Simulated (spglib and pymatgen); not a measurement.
## Ca₃Pb: one structure

Ca₃Pb has the cubic space group Pm-3m (No. 221), the Cu3Au type structure, Pearson symbol cP4. Conventional cell: a = b = c = 5.0499 Å, α = β = γ = 90.00°. Ca on 3c has 8 Ca at 3.571 Å and 4 Pb at 3.571 Å (cuboctahedral). Pb on 1a has 12 Ca at 3.571 Å (cuboctahedral). (Neighbours: up to the widest gap in distance over summed covalent radii, below 1.35, at either atom.)

List the strongest reflections for Cu Kα radiation (λ = 1.54184 Å).

Simulated powder pattern, Cu Kα, λ = 1.54184 Å (kinematic, ideal powder, no thermal factors, no anomalous dispersion; the 30 strongest lines at most, above 1 %, up to 2θ = 90°):

| 2θ (°) | d (Å) | I/Imax (%) | hkl |
|---|---|---|---|
| 17.56 | 5.050 | 64 | (100) |
| 24.94 | 3.571 | 58 | (110) |
| 30.66 | 2.916 | 100 | (111) |
| 35.56 | 2.525 | 50 | (200) |
| 39.92 | 2.258 | 36 | (210) |
| 43.92 | 2.062 | 28 | (211) |
| 51.16 | 1.785 | 35 | (220) |
| 54.51 | 1.683 | 19 | (221)+(300) |
| 57.73 | 1.597 | 13 | (310) |
| 60.84 | 1.523 | 41 | (311) |
| 63.85 | 1.458 | 12 | (222) |
| 66.79 | 1.401 | 8.6 | (320) |
| 69.67 | 1.350 | 15 | (321) |
| 75.27 | 1.262 | 5.4 | (400) |
| 78.02 | 1.225 | 12 | (410)+(322) |
| 80.74 | 1.190 | 8.0 | (411)+(330) |
| 83.43 | 1.159 | 17 | (331) |
| 86.11 | 1.129 | 16 | (420) |
| 88.79 | 1.102 | 8.8 | (421) |

The structure is the DFT-relaxed one (GGA, GGA+U or r2SCAN) of Materials Project entry mp-30479. (spglib and pymatgen; tolerance 0.01 Å.)
